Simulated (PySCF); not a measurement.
Gas-phase reaction: 3 In(CH3)2NH2 + C6H6 → 3 InH + 3 C3H8 + 3 HNC

Computed with PySCF and rigid-rotor harmonic-oscillator thermochemistry at 1 bar. † marks an energy on the PBE0/def2-TZVP geometry and frequencies; other levels use their own. MP2 freezes the core. All species are closed-shell singlets. B3LYP is the form with VWN-RPA correlation. In: scalar-relativistic def2 core potential, no spin-orbit coupling. Methyl groups turn as free rotors in In(CH3)2NH2. In(CH3)2NH2, InH: computed as isolated molecules; such fragments, hydroxides, amides, oligomers or adducts are transient or little studied in the gas. MP2 isn't extrapolated to the basis-set limit; its ΔH°(298 K) is 562.4 kJ in def2-SVP and 706.6 kJ in def2-TZVPP. The harmonic model lacks anharmonicity and excited electronic states, which grow with temperature; levels with a mode under 35 cm⁻¹ are left out. Internal rotation in C3H8 is treated as a harmonic vibration of one conformer, which makes the entropy rough. Soft modes under 120 cm⁻¹ make the harmonic entropy rough for In(CH3)2NH2.

```
level               ΔE electronic, kJ  ΔH°(298 K), kJ  ΔS°(298 K), J/K  ΔG°(1000 K), kJ
------------------  -----------------  --------------  ---------------  ---------------
B3LYP/def2-TZVP†                  531             496              641             -131
M06-2X/def2-TZVP†                 653             619              641               -8
MP2/def2-SVP†                     597             562              641              -65
PBE/def2-SVP                      599             566              615              -32
r2SCAN/def2-TZVP†                 713             679              641               52
ωB97M-V/def2-TZVP†                627             593              641              -34
```
ΔH° is lowest at B3LYP/def2-TZVP† and highest at r2SCAN/def2-TZVP†. No reference value is set beside these.
